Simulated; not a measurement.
**Stack of H-CC-H chair under graphene, shifted by a third of the diagonal in a perpendicular field**

What dipole does a perpendicular field induce in the stack of H-CC-H chair under graphene, shifted by a third of the diagonal? A positive field points along +c.

Calculated with an electronic-structure code; plane-wave DFT, PBE-D3(BJ), built-in PAW.

### Step 1. Set-up

The cell holds 6 atoms: 2 H and 4 C. Cell: a = 2.487 Å, b = 2.487 Å, c = 23.472 Å, α = 90.0°, β = 90.0°, γ = 120.0°. Regions: layer 1: H-CC-H chair, 4 atoms (2 H and 2 C); layer 2: graphene, 2 atoms (2 C). Vacuum lies along c.

### Step 2. Relaxation

The starting cell is a guess, so the in-plane lattice and the atoms are relaxed first, with the slab cut off from its images along the normal. The program lengthens the vector along the normal by itself, so c and the volume that it reports differ from the typed ones.

Contents of input.yaml:

```yaml
crystal:
  lattice:
    - [2.4875, 0.0, 0.0]
    - [-1.24375, 2.1542381919, 0.0]
    - [0.0, 0.0, 23.4716666667]
  atoms:
    - { symbol: H, position: [0.6666666667, 0.3333333333, 0.3834410282] }
    - { symbol: C, position: [0.6666666667, 0.3333333333, 0.429027906] }
    - { symbol: C, position: [0.3333333333, 0.6666666667, 0.4506142157] }
    - { symbol: H, position: [0.3333333333, 0.6666666667, 0.4962010935] }
    - { symbol: C, position: [0.0, 0.0, 0.6165589718] }
    - { symbol: C, position: [0.6666666667, 0.3333333333, 0.6165589718] }
  periodic: [true, true, false]
kpoints:
  mp_grid: { grid: [18, 18, 1] }
hamiltonian:
  xc: pbe
  dispersion: d3bj
scf:
  occupations: { method: fermi_dirac, width: 0.05 }
  convergence: { dr2_threshold: 1.0e-09 }
relax:
  f_tol: 0.004
  max_steps: 90
  cell: {}
output:
  write_potential: true
  write_density: true
  volumetric_format: npy
```

Launch:

```bash
$ dft run input.yaml --threads 2 --pin off --max-ram 3072MiB --backend cpu --events-out ev --progress --plain --runs-dir out
```

Numbers of over 12 decimals in the logs are rounded to 6 here.

What it wrote:

```text
Warning: crystal.periodic: the lattice vector that does not repeat stood 0.000° off the slab's normal, 23.472 Å along it as the deck builds it. The run solves the slab on a vector along the normal, 34.743 Å long, with every atom where it was (on the deck's vector they left 18.00 Å outside them, and the widest stretch free of ions among them is 2.83 Å). A fractional position that the run reports is one of the run's ce [...]
Warning: relax.cell: scf.convergence.dr2_threshold = 1e-9 eV is looser than the 2.50655391335e-10 eV advised for a relaxation that steers and ends on the stress (1e-10 eV for each atom of the cell: 6, times the square of relax.cell.stress_2d_tol = 0.05 N/m over 15.5 Å (the atoms' height at the walk's start and 5 Å past either face), 3.232e-2 GPa, over a crystal's default 0.05). What an SCF threshold leaves in a stress goes as its square root, and in the free energy as the threshold itself, and one threshold admits the most on a small cell: [figures from the program's tests cut] Set scf.convergence.dr2_threshold to 2.50655391335e-10 eV or tighter. [rest of the remark cut]
crystal.periodic: the lattice vector that does not repeat stood 0.000° off the slab's normal, 23.472 Å along it as the deck builds it. The run solves the slab on a vector along the normal, 34.743 Å long, with every atom where it was (on the deck's vector they left 18.00 Å outside them, and the widest stretch free of ions among them is 2.83 Å). A fractional position that the run reports is one of the run's cell, which [...]
Engine: dft, aarch64-unknown-linux-gnu
Pseudopotentials: kind: paw
Pseudopotential: H, paw, valence charge 1, recommended cutoff 420 eV (normal), H.paw
Pseudopotential: C, paw, valence charge 4, recommended cutoff 420 eV (normal), C.paw
Functional definition: PBE
  parameter kappa = 0.804
  parameter beta = 0.066725
  exchange = pbe_x(kappa = kappa, mu = beta*pi^2/3)
  correlation = pbe_c(beta = beta)
Crystal: 6 atoms, lattice volume = 186.178 Å³
Basis set: ecut = 420 eV, 3495 PW (Γ), exchange–correlation on 36×36×480 points (8 copies of the dense FFT grid, shifted against one another)
Bands: 15, of which v1, the nominal top of the filled ones, is band 9 counted from 1 (8 counted from 0)
Symmetry: 6 space group operations
Space group: P3m1 (ITA 156), of the structure as read, at distance tolerance 5.7e-5 Å
k-points: 37 of 324 (time reversal used)
Non-local potential: H, projectors of the file, l = 0: 2, l = 1: 1
Non-local potential: C, projectors of the file, l = 0: 2, l = 1: 2, l = 2: 1
PAW form: soft (Blöchl's): semilocal exchange-correlation on the pseudo side does not see the compensation charge
PAW one-centre angular grid: H, 110 points (default); XC on 64 Gauss nodes
PAW one-centre angular grid: C, 110 points (default); XC on 64 Gauss nodes
Initial density: superposition of atomic densities (neutral atoms: chi_scale 0, normalization atom), corrected by the library's trained network
Initial wavefunctions: pseudopotential atomic-orbital guess
Functional: x = pbe(κ = 0.804, μ = 0.219515), c = pbe(β = 0.066725)
SCF iter   1: F=—  HF=-1036.349064 eV  |F-HF|=—  |Δ(HF+E_count)|=         —  Δρ=2.40e-3  dr2=5.02e-2  ethr=1.77e-3  ⟨swp⟩=10.9  Hψ=5091  notcnv=0  defer=11
preconditioner: auto → LDOS  [metal: Δε(μ)=0.000 eV  Ē_g=15.209 eV  σ=0.050 eV  W_gap=0.00  n_scr=20 (ndim 8)  ℏωp=11.5 eV  f_vac=0.742  D(μ)=0.12/eV (n_scr^D=2)  β→1.0]
SCF iter   2: F=—  HF=-1036.447885 eV  |F-HF|=—  |Δ(HF+E_count)|=   9.88e-2  Δρ=7.79e-3  dr2=1.54e0  ethr=2.79e-4  ⟨swp⟩=5.8  Hψ=1742  notcnv=0  defer=57  recentre
SCF iter   3: F=—  HF=-1036.343787 eV  |F-HF|=—  |Δ(HF+E_count)|=   1.04e-1  Δρ=1.73e-3  dr2=3.45e-2  ethr=2.79e-4  ⟨swp⟩=4.8  Hψ=1670  notcnv=0  defer=47
SCF iter   4: F=—  HF=-1036.336338 eV  |F-HF|=—  |Δ(HF+E_count)|=   7.45e-3  Δρ=8.59e-4  dr2=1.32e-2  ethr=1.92e-4  ⟨swp⟩=2.7  Hψ=1074  notcnv=0  defer=50
SCF iter   5: F=—  HF=-1036.332900 eV  |F-HF|=—  |Δ(HF+E_count)|=   3.44e-3  Δρ=2.24e-4  dr2=8.87e-4  ethr=7.35e-5  ⟨swp⟩=3.4  Hψ=941  notcnv=0  defer=50
SCF iter   6: F=—  HF=-1036.332843 eV  |F-HF|=—  |Δ(HF+E_count)|=   5.69e-5  Δρ=9.98e-5  dr2=1.41e-4  ethr=4.93e-6  ⟨swp⟩=2.8  Hψ=1226  notcnv=0  defer=45
SCF iter   7: F=—  HF=-1036.332837 eV  |F-HF|=—  |Δ(HF+E_count)|=   6.50e-6  Δρ=6.94e-5  dr2=8.63e-5  ethr=7.81e-7  ⟨swp⟩=2.0  Hψ=694  notcnv=0  defer=45
SCF iter   8: F=—  HF=-1036.332852 eV  |F-HF|=—  |Δ(HF+E_count)|=   1.51e-5  Δρ=1.70e-5  dr2=4.47e-6  ethr=4.80e-7  ⟨swp⟩=1.5  Hψ=558  notcnv=0  defer=45
SCF iter   9: F=—  HF=-1036.332849 eV  |F-HF|=—  |Δ(HF+E_count)|=   2.55e-6  Δρ=7.10e-6  dr2=1.92e-7  ethr=2.48e-8  ⟨swp⟩=2.9  Hψ=945  notcnv=0  defer=45
SCF iter  10: F=—  HF=-1036.332842 eV  |F-HF|=—  |Δ(HF+E_count)|=   6.75e-6  Δρ=4.35e-6  dr2=2.71e-7  ethr=1.07e-9  ⟨swp⟩=2.8  Hψ=868  notcnv=0  defer=45
SCF iter  11: F=—  HF=-1036.332842 eV  |F-HF|=—  |Δ(HF+E_count)|=   2.06e-8  Δρ=6.71e-7  dr2=3.83e-9  ethr=1.07e-9  ⟨swp⟩=1.8  Hψ=635  notcnv=0  defer=45
SCF iter  12: F=—  HF=-1036.332842 eV  |F-HF|=—  |Δ(HF+E_count)|=  6.72e-10  Δρ=3.56e-7  dr2=1.34e-9  ethr=5.56e-12  ⟨swp⟩=10.5  Hψ=3604  notcnv=0
SCF iter  13: F=-1036.332842 eV  HF=-1036.332842 eV  |F-HF|=2.27e-13  |Δ(HF+E_count)|=  7.12e-11  Δρ=7.87e-8  dr2=1.21e-11  ethr=5.56e-12  ⟨swp⟩=8.8  Hψ=3004  notcnv=0
SCF 1 converged in 13 iterations: F = -1036.332842 eV  dr2 = 1.21e-11
  greatest PAW one-centre occupation: 0.667 electrons in one spin orbital (limit 2), on the C atom at site 4 (counted from 0), in its partial waves of l = 0
relax step   1: F+E_penalty+E_count = -1036.33284234 eV  Δ(F+E_penalty+E_count) = +0.000e0 eV  max|allowed force component| = 2.270e0 eV/Å  Δτ_max = 0.0000 Å  P = +0.857 N/m  Ω = 186.178 Å³  fix = [c, alpha, beta]  reactions: c +0.000 N/m  (13 SCF iters, accepted)
Crystal: 6 atoms, lattice volume = 187.260 Å³
Basis set: ecut = 420 eV, 3567 PW (Γ), exchange–correlation on 36×36×480 points (8 copies of the dense FFT grid, shifted against one another)
Initial density: handed on by an earlier stage of this run
Initial wavefunctions: those handed on with the density
iter 1 solved again at ethr=2.75e-3 eV; its pass at ethr=3.10e-3 eV (dr2=4.95e-1 eV) is discarded
SCF iter   1: F=—  HF=-1036.522326 eV  |F-HF|=—  |Δ(HF+E_count)|=         —  Δρ=1.81e-2  dr2=5.03e-1  ethr=2.75e-3  ⟨swp⟩=1.4  Hψ=5132  notcnv=0
preconditioner: auto → LDOS  [insulator: Δε(μ)=0.846 eV  Ē_g=15.097 eV  σ=0.050 eV  W_gap=0.53  n_scr=20 (ndim 8)  ℏωp=11.5 eV  f_vac=0.760  D(μ)=0.14/eV (n_scr^D=4)  ε∞_Penn≈1.6  β→1.0]
[...]
SCF iter   5: F=—  HF=-1036.398769 eV  |F-HF|=—  |Δ(HF+E_count)|=   9.61e-4  Δρ=4.50e-4  dr2=1.82e-3  ethr=4.79e-5  ⟨swp⟩=2.1  Hψ=766  notcnv=0  defer=51
SCF iter   6: F=—  HF=-1036.398503 eV  |F-HF|=—  |Δ(HF+E_count)|=   2.66e-4  Δρ=1.32e-4  dr2=2.50e-5  ethr=1.01e-5  ⟨swp⟩=2.7  Hψ=805  notcnv=0  defer=51
SCF iter   7: F=—  HF=-1036.398525 eV  |F-HF|=—  |Δ(HF+E_count)|=   2.22e-5  Δρ=4.30e-5  dr2=9.68e-6  ethr=1.39e-7  ⟨swp⟩=3.3  Hψ=1062  notcnv=0  defer=52
SCF iter   8: F=—  HF=-1036.398526 eV  |F-HF|=—  |Δ(HF+E_count)|=   4.76e-7  Δρ=1.38e-5  dr2=1.23e-6  ethr=5.38e-8  ⟨swp⟩=2.4  Hψ=723  notcnv=0  defer=51
SCF iter   9: F=—  HF=-1036.398519 eV  |F-HF|=—  |Δ(HF+E_count)|=   7.08e-6  Δρ=3.34e-6  dr2=1.13e-8  ethr=6.84e-9  ⟨swp⟩=2.6  Hψ=878  notcnv=0  defer=51
SCF iter  10: F=-1036.398519 eV  HF=-1036.398519 eV  |F-HF|=1.61e-8  |Δ(HF+E_count)|=   7.99e-8  Δρ=8.38e-7  dr2=6.03e-10  ethr=5.56e-12  ⟨swp⟩=9.0  Hψ=4197  notcnv=0
SCF 3 converged in 10 iterations: F = -1036.398519 eV  dr2 = 6.03e-10
relax step   3: F+E_penalty+E_count = -1036.39851869 eV  Δ(F+E_penalty+E_count) = -8.139e-3 eV  max|allowed force component| = 4.407e-2 eV/Å  Δτ_max = 0.1084 Å  P = -0.404 N/m  Ω = 187.134 Å³  energy of the carried Pulay correction = -8.132e-4 eV  fix = [c, alpha, beta]  reactions: c -0.000 N/m  (10 SCF iters, accepted)
[...]
relax step   4: F+E_penalty+E_count = -1036.39937026 eV  Δ(F+E_penalty+E_count) = -8.516e-4 eV  max|allowed force component| = 1.920e-2 eV/Å  Δτ_max = 0.0501 Å  P = -0.020 N/m  Ω = 186.922 Å³  energy of the carried Pulay correction = -6.331e-4 eV  fix = [c, alpha, beta]  reactions: c -0.000 N/m  (9 SCF iters, accepted)
[...]
relax step   5: F+E_penalty+E_count = -1036.39938376 eV  Δ(F+E_penalty+E_count) = -1.351e-5 eV  max|allowed force component| = 1.078e-3 eV/Å  Δτ_max = 0.0011 Å  P = -0.009 N/m  Ω = 186.920 Å³  energy of the carried Pulay correction = -6.313e-4 eV  fix = [c, alpha, beta]  reactions: c -0.000 N/m  (6 SCF iters, accepted)
Initial wavefunctions: pseudopotential atomic-orbital guess (no wavefunctions were taken with the density)
iter 1 solved again at ethr=3.04e-7 eV; its pass at ethr=3.10e-3 eV (dr2=5.48e-5 eV) is discarded
SCF iter   1: F=—  HF=-1036.399790 eV  |F-HF|=—  |Δ(HF+E_count)|=         —  Δρ=3.31e-5  dr2=9.37e-8  ethr=3.04e-7  ⟨swp⟩=5.1  Hψ=7413  notcnv=0
preconditioner: auto → LDOS  [insulator: Δε(μ)=0.852 eV  Ē_g=15.068 eV  σ=0.050 eV  W_gap=0.57  n_scr=20 (ndim 8)  ℏωp=11.5 eV  f_vac=0.750  D(μ)=0.15/eV (n_scr^D=4)  ε∞_Penn≈1.6  β→1.0]
SCF iter   2: F=—  HF=-1036.400069 eV  |F-HF|=—  |Δ(HF+E_count)|=   2.79e-4  Δρ=2.38e-6  dr2=1.49e-8  ethr=5.20e-10  ⟨swp⟩=4.1  Hψ=1595  notcnv=0  defer=3
SCF iter   3: F=—  HF=-1036.400069 eV  |F-HF|=—  |Δ(HF+E_count)|=   3.52e-7  Δρ=1.39e-6  dr2=8.32e-9  ethr=8.30e-11  ⟨swp⟩=2.6  Hψ=996  notcnv=0  defer=3
SCF iter   4: F=—  HF=-1036.400069 eV  |F-HF|=—  |Δ(HF+E_count)|=   3.63e-7  Δρ=4.75e-7  dr2=1.87e-9  ethr=4.62e-11  ⟨swp⟩=2.5  Hψ=838  notcnv=0  defer=3
iter 5 met the thresholds in force, and the SCF goes on: an eigenvalue changes by 4.83 meV, over its tolerance of 1.05 meV (output.eigenvalues, Limitations)
SCF iter   5: F=-1036.400069 eV  HF=-1036.400069 eV  |F-HF|=1.88e-8  |Δ(HF+E_count)|=   1.37e-8  Δρ=1.11e-7  dr2=6.62e-11  ethr=5.56e-12  ⟨swp⟩=15.8  Hψ=4481  notcnv=0
SCF iter   6: F=-1036.400069 eV  HF=-1036.400069 eV  |F-HF|=4.39e-11  |Δ(HF+E_count)|=   1.88e-8  Δρ=3.14e-8  dr2=3.64e-12  ethr=1.00e-12  ⟨swp⟩=8.2  Hψ=3375  notcnv=0
SCF 6 converged in 6 iterations: F = -1036.400069 eV  dr2 = 3.64e-12
relax step   6: F+E_penalty+E_count = -1036.40006946 eV  Δ(F+E_penalty+E_count) = -6.857e-4 eV  max|allowed force component| = 1.404e-3 eV/Å  Δτ_max = 0.0000 Å  P = +0.001 N/m  Ω = 186.920 Å³  fix = [c, alpha, beta]  reactions: c +0.000 N/m  stress off target by 7.99e-4 N/m on what of the cell is left free  SCF on the basis re-selected at this cell (its energy is not comparable with the rows above)  (6 SCF iters)
basis re-selected at this cell: Δ(F+E_penalty+E_count) = -6.857e-4 eV, ΔP = +0.010 N/m vs the last step (what re-selecting the basis moved, of the pressure what is left beyond the Pulay correction that the steps carried, after the strain that the cell walked since its last selection, with what the two solves' SCF thresholds leave and, on support functions, any second-order correction that the steps lacked; it is no m [...]
WARN: The output density's exchange-correlation potential varies sharply where the density is thin. Do not read a vacuum level from v_tot or v_xc, or from such a field of the output density. On a cell that repeats whose density bears no net charge and no dipole along the vacuum's axis use v_es (v_loc + v_h of the components); under efield.dipole_correction with no amplitude use v_es + v_field, which holds any externa [...]
SCF converged after 6 iterations
an eigenvalue changed by more than its tolerance at an iteration that met the thresholds in force, so the SCF went on 1 time: the last check found none over its tolerance
Free energy (F): -1036.400069 eV
Harris-Foulkes:  -1036.400069 eV  (|F-HF|=4.39e-11)
Internal energy: -1036.398903 eV  (E = F + TS)
E sigma→0 (E₀):  -1036.399486 eV
Entropy (-TS):   -0.001166 eV (-0.194 meV/atom)
Fermi energy:    -4.403371 eV
--- Per-component energies (eV) ---
  E_band       = -224.637658
  E_kinetic    = 393.856651
  E_local      = -34892.828954  (includes V_loc(G=0)·N_el)
  E_nonlocal   = 111.557280
  E_hartree    = 17227.017928
  E_xc         = -211.322557
  E_vxc        = -262.771918  (∫ρ·V_xc dr)
  E_paw        = -398.385287  (= ΣΔE_a)
  E_vpaw       = -28.483982  (= ΣTr[D̂ρ^β])
  E_aug_tail   = -0.002703  (compensation charges beyond the density's cutoff)
  E_ewald      = 16734.258262
  E_disp       = -0.549523  (pairwise vdW)
  E_smearing   = -0.001166  (= −TS)
  E_closure    = -0.000000  (closes the sum)
  Σ components = -1036.400069   (vs F -1036.400069, Δ=0.00e0)
--- Forces (eV/Å), atoms counted from 1 ---
  atom   1  H     -0.00000000     0.00000000     0.00043073
  atom   2  C      0.00000000    -0.00000000    -0.00112013
  atom   3  C     -0.00000000     0.00000000     0.00140427
  atom   4  H      0.00000000    -0.00000000    -0.00068454
  atom   5  C      0.00000000    -0.00000000     0.00006443
  atom   6  C     -0.00000000     0.00000000    -0.00009540
  max |Σ_I F_I| component: 6.34e-7 eV/Å
--- 2D stress c σ (N/m, compression-positive) ---
        0.000799      -0.000000       0.000000
       -0.000000       0.000799      -0.000000
        0.000000      -0.000000       0.000000
  P = ½ c Tr σ = 0.0008 N/m
--- Band table (eV; the first three rows and the last of 37) ---
  k-point 0: bands = [... 5 lower, -7.4590, -7.4590, -4.4944, -4.4944, -1.1047, -0.5824, 0.2879, 0.4408, ... 2 higher]
  k-point 1: bands = [... 5 lower, -7.6107, -7.6000, -4.8634, -4.6528, -1.0088, -0.4911, 0.3858, 0.5388, ... 2 higher]
  k-point 2: bands = [... 5 lower, -8.0132, -7.5023, -5.8319, -5.0692, -0.7256, -0.2200, 0.6771, 0.8317, ... 2 higher]
  k-point 36: bands = [... 5 lower, -12.1718, -8.7748, -8.7470, -4.4208, -4.4182, 3.4410, 4.8770, 5.6360, ... 2 higher]
  the weakly bound empty levels are not read free of the cell's end (no_gap_told)
--- Relaxed structure (5 steps of the walk, 5 accepted, 1 SCFs on fresh bases) ---
  F+E_penalty+E_count = -1036.40006946 eV   max|allowed force component| = 1.404e-3 eV/Å   (the final SCF, on the basis selected at the relaxed cell)
  cell:  # Å, volume = 186.9196 Å³
    - [2.492449, 0, 0]
    - [-1.246225, 2.158524, 0]
    - [0, 0, 34.743333]
  atoms:
    - { symbol: H, position: [0.666667, 0.333333, 0.259761] }
    - { symbol: C, position: [0.666667, 0.333333, 0.291683] }
    - { symbol: C, position: [0.333333, 0.666667, 0.305036] }
    - { symbol: H, position: [0.333333, 0.666667, 0.336908] }
    - { symbol: C, position: [-4.3901035772752976e-17, -8.780207154550595e-17, 0.414099] }
    - { symbol: C, position: [0.666667, 0.333333, 0.414100] }
```

It took 75 s on 2 threads of Arm Neoverse N1, shared host; peak memory 0.43 GiB.

Relaxation path:

| step | energy less that of the first step (eV) | largest force component (eV/Å) | volume (Å³) |
| --- | --- | --- | --- |
| 1 | 0.0000 | 2.2702 | 186.18 |
| 2 | -0.0575 | 0.6679 | 187.26 |
| 3 | -0.0657 | 0.0441 | 187.13 |
| 4 | -0.0665 | 0.0192 | 186.92 |
| 5 | -0.0665 | 0.0011 | 186.92 |
| 6* | -0.0672 | 0.0014 | 186.92 |

Relaxation steps marked * repeat the geometry before them on a plane-wave basis chosen anew for their cell, so energy and pressure can jump there.

The run keeps the 6 symmetry operations that it works with, so distortions that break them were not tested.

| cell as run | before | after | change |
| --- | --- | --- | --- |
| a (Å) | 2.487 | 2.492 | +0.2 % |
| b (Å) | 2.487 | 2.492 | +0.2 % |

The atoms that moved most (Å, along periodic axes as changes of fractional coordinates times the final cell, across vacuum about the mean position):

| atom | dx | dy | dz | length |
| --- | --- | --- | --- | --- |
| C5 | 0.000 | 0.000 | -0.084 | 0.084 |
| C6 | 0.000 | 0.000 | -0.084 | 0.084 |
| C2 | 0.000 | 0.000 | 0.064 | 0.064 |
| H4 | 0.000 | 0.000 | 0.059 | 0.059 |
| H1 | 0.000 | 0.000 | 0.025 | 0.025 |
| C3 | 0.000 | 0.000 | 0.021 | 0.021 |

The relaxed structure:

```xyz
6
Lattice="2.4924 0.0000 0.0000 -1.2462 2.1585 0.0000 0.0000 0.0000 34.7433" Properties=species:S:1:pos:R:3
H     1.2462    0.7195    9.0250
C     1.2462    0.7195   10.1340
C     0.0000    1.4390   10.5980
H     0.0000    1.4390   11.7053
C     0.0000    0.0000   14.3872
C     1.2462    0.7195   14.3872
```

Numbers from this step:

```yaml
energy_at_zero_smearing: -1036.3995 eV
```

The lattice constant a goes from 2.487 to 2.492 Å.

[end of part 1 of 3]

[Logs are printed without paths, hosts, clocks, repeated set-up lines and the standing remarks that a program may print on its own settings, such as how far it seeks lower states.]

[Hosts, paths, dates, database ids (printed as entryN), source tags and the programs' standing remarks are cut or masked in the printed files.]

[Maps of the electrostatic potential energy from the program leave out the sawtooth potential of an applied field or a dipole correction, so their vacuum need not be flat; planar profiles and work functions include it.]
